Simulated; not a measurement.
A geometry relaxed with r2SCAN-D4/def2-SVP, charge 0, multiplicity 1:

```xyz
18

H     -3.3669    -0.3909     1.2831
S      1.5715    -0.5076     1.7381
C     -2.3756    -0.2576     0.8437
C     -3.4695     0.3643    -1.2761
C     -1.2398    -0.4782     1.6052
H      1.8249     0.5242    -1.7537
H     -1.3243    -0.7871     2.6501
H     -0.9579     0.6353    -2.1638
N     -4.4435     0.5428    -1.8910
C      0.1395     0.1066    -0.3593
C      0.0189    -0.2971     1.0071
C     -2.2756     0.1450    -0.5188
C     -1.0270     0.3263    -1.1178
H      4.6137    -0.3197     1.1384
C      1.5046     0.2274    -0.7518
C      2.4116    -0.0661     0.2541
H      4.4569     0.2709    -0.8666
B      3.9384    -0.0386     0.1789
```

### Question
Write the SMILES of this molecule.

### Answer
`Bc1cc2cc(C#N)ccc2s1`
